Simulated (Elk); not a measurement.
**Elk run on TiMo (P1, 2 atoms in the cell): self-consistent single point**

Level of theory: Elk with PBEsol, all-electron FP-LAPW, Elk's shipped species files, APW+lo basis with extra local orbitals.

Input as run:

```
tasks
  0

xctype
  22

tforce
  .true.

rgkmax
  7.5

gmaxvr
  18.0

lmaxapw
  10

lmaxo
  8

nxlo
  2

lorbcnd
  .true.

lradstp
  2

nrmtscf
  2.0

rmtscf
  0.93

lmaxi
  4

stype
  0

swidth
  0.00499791

maxscl
  100

scale
  1.889726125

avec
    1.5935700000   -2.3604250000    0.0000000000
    1.5935700000    2.3604250000    0.0000000000
    0.0000000000    0.0000000000    4.2507200000

atoms
  2
  'Ti.in'
  1
  0.5002240000  0.4985810000  0.4966590000    0.0 0.0 0.0
  'Mo.in'
  1
  -0.0002240000  0.0014190000  0.0033410000    0.0 0.0 0.0

ngridk
  10 10 6
```

Output, abridged:

```
│ Elk code version 10.2.4 │

All units are atomic (Hartree, Bohr, etc.)

│ Ground-state run starting from atomic densities │

Lattice vectors :
   3.011410861      -4.460556789       0.000000000
   3.011410861       4.460556789       0.000000000
   0.000000000       0.000000000       8.032696634

Unit cell volume      :    215.7995061
Brillouin zone volume :    1.149447549

Muffin-tin inner radius fraction :   0.1000000000E-01

Nuclei treated as point charges

Species :    1 (Ti)
 parameters loaded from : Ti.in
 name : titanium
 nuclear charge    :   -22.00000000
 electronic charge :    22.00000000
 atomic mass :    87256.20310
 muffin-tin radius :    2.232000000
 number of radial points in muffin-tin :    999
 atomic positions (lattice), magnetic fields (Cartesian) :
   1 :   0.00000000  0.00000000  0.00000000    0.00000000  0.00000000  0.00000000

Species :    2 (Mo)
 parameters loaded from : Mo.in
 name : molybdenum
 nuclear charge    :   -42.00000000
 electronic charge :    42.00000000
 atomic mass :    174887.9212
 muffin-tin radius :    2.418000000
 number of radial points in muffin-tin :   1199
 atomic positions (lattice), magnetic fields (Cartesian) :
   1 :   0.49955200  0.50283800  0.50668200    0.00000000  0.00000000  0.00000000

Total number of atoms per unit cell :    2

Spin treatment :
 spin-unpolarised

Number of Bravais lattice symmetries :    8
Number of crystal symmetries         :    1
Crystal has no inversion symmetry
Complex Hermitian eigensolver will be used

k-point grid :     10    10     6
k-point offset :    0.000000000       0.000000000       0.000000000
k-point set is reduced with full crystal symmetry group
Total number of k-points :      600

Muffin-tin radius times maximum |G+k| :    7.500000000
 using average radius
Maximum |G+k| for APW functions       :    3.225806452
Maximum (1/2)|G+k|²                   :    5.202913632
Maximum |G| for potential and density :    18.00000000
 potential will be trimmed for |G| > 2 gkmax
Constant for pseudocharge density :   11
Radial integration step length :    2

G-vector grid sizes :     32    32    48
Number of G-vectors :    21283

Maximum angular momentum used for
 APW functions                      :   10
 outer part of muffin-tin           :    8
 inner part of muffin-tin           :    4

Total nuclear charge    :   -64.00000000
Total core charge       :    38.00000000
Total valence charge    :    26.00000000
Total excess charge     :    0.000000000
Total electronic charge :    64.00000000

Effective Wigner radius, rₛ :   0.9302377388

Number of empty states         :    8
Total number of valence states :   21
Total number of core states    :   38

Conduction state local-orbitals added automatically
Total number of local-orbitals :  225

Exchange-correlation functional :     22     0     0
 PBEsol, Phys. Rev. Lett. 100, 136406 (2008)
 gradient requirement :    1
 generalised gradient approximation (GGA)

Smearing type :    0
 Gaussian
Smearing width :   0.4997910000E-02
Effective electronic temperature (K) :    1578.215154

Mixing type :    3
 Broyden mixing, J. Phys. A: Math. Gen. 17, L317 (1984)

Kohn-Sham potential initialised from atomic data
│ Self-consistent loop started │
│ Loop number : 1 │
 total energy                :     -4891.81230424
│ Loop number : 2 │
 total energy                :     -4892.46290518
RMS change in Kohn-Sham potential (target) :   0.2750396071     (  0.1000000000E-05)
Absolute change in total energy (target)   :   0.6506009351     (  0.1000000000E-03)
│ Loop number : 3 │
 total energy                :     -4893.08790925
RMS change in Kohn-Sham potential (target) :   0.2748979052     (  0.1000000000E-05)
Absolute change in total energy (target)   :   0.7876543116     (  0.1000000000E-03)
│ Loop number : 4 │
 total energy                :     -4894.04864626
RMS change in Kohn-Sham potential (target) :   0.2439850514     (  0.1000000000E-05)
Absolute change in total energy (target)   :    1.157650586     (  0.1000000000E-03)
│ Loop number : 5 │
 total energy                :     -4895.99699727
RMS change in Kohn-Sham potential (target) :   0.1744172297     (  0.1000000000E-05)
Absolute change in total energy (target)   :    2.237763658     (  0.1000000000E-03)
   [... lines left out ...]
Absolute change in total energy (target)   :   0.3174118276E-02 (  0.1000000000E-03)
│ Loop number : 14 │
 total energy                :     -4900.33094917
RMS change in Kohn-Sham potential (target) :   0.6819731017E-05 (  0.1000000000E-05)
Absolute change in total energy (target)   :   0.7943512610E-03 (  0.1000000000E-03)
│ Loop number : 15 │
 total energy                :     -4900.33098790
RMS change in Kohn-Sham potential (target) :   0.2648128402E-05 (  0.1000000000E-05)
Absolute change in total energy (target)   :   0.2373090247E-03 (  0.1000000000E-03)
│ Loop number : 16 │
 total energy                :     -4900.33104528
RMS change in Kohn-Sham potential (target) :   0.2205079239E-06 (  0.1000000000E-05)
Absolute change in total energy (target)   :   0.1167071741E-03 (  0.1000000000E-03)
│ Loop number : 17 │
 total energy                :     -4900.33103552
RMS change in Kohn-Sham potential (target) :   0.9918895669E-07 (  0.1000000000E-05)
Absolute change in total energy (target)   :   0.1942548533E-04 (  0.1000000000E-03)
Convergence targets achieved

│ Loop number : 18 │

Energies :
 Fermi                       :     0.406563124569
 sum of eigenvalues          :     -2898.55309793
 electron kinetic            :      5056.54007202
 core electron kinetic       :      4891.24925048
 Coulomb                     :     -9793.89363113
 Coulomb potential           :     -7741.24603200
 nuclear-nuclear             :     -530.414082499
 electron-nuclear            :     -10785.7130653
 Hartree                     :      1522.23351663
 Madelung                    :     -5923.27061513
 xc potential                :     -213.847137944
 exchange                    :     -159.396462860
 correlation                 :     -3.58101256346
 total energy                :     -4900.33103454

Density of states at Fermi energy :    59.42550207
 (states/Hartree/unit cell)

Estimated indirect band gap :   0.3474972814E-03
 from k-point    310 to k-point    329
Estimated direct band gap   :   0.6340148278E-02
 at k-point    429

Charges :
 core                        :    38.00000000
 valence                     :    26.00000000
 interstitial                :    3.894776304
 muffin-tins (core leakage)
  species :    1 (Ti)
   atom    1                 :    20.09688840     (  0.4071656790E-08)
  species :    2 (Mo)
   atom    1                 :    40.00833529     (  0.1322789323E-05)
 total in muffin-tins        :    60.10522370
 total calculated charge     :    64.00013535
 total charge                :    64.00000000
 error                       :   0.1353478099E-03

│ Self-consistent loop stopped │

Forces :
 species :    1 (Ti)
  atom :    1
   Hellmann-Feynman          :     0.00142755    0.00006003    0.01579852
   IBS                       :    -0.00099203    0.00039868   -0.01315086
   total force               :     0.00043553    0.00045871    0.00264766
   total magnitude           :     0.00272217
 species :    2 (Mo)
  atom :    1
   Hellmann-Feynman          :    -0.00378078   -0.00001729   -0.06716038
   IBS                       :     0.00334526   -0.00044142    0.06451272
   total force               :    -0.00043553   -0.00045871   -0.00264766
   total magnitude           :     0.00272217
```

The run converged in 18 iterations. The count includes the last loop, which Elk runs after its targets are met.

The starting cell comes from a database of computed structures (which also holds hypothetical and non-ambient phases and stackings), without a prior relaxation at this level. Its atoms were displaced at random from the sites of space group no. 65. Spin polarisation is off. Values depend on the basis (sphere radii, cutoffs, local orbitals), which need not be converged. The log's line on a gap gives a spacing of levels on this mesh, which the program prints for metals too.

Cost on one core of a shared machine: roughly 20 min.
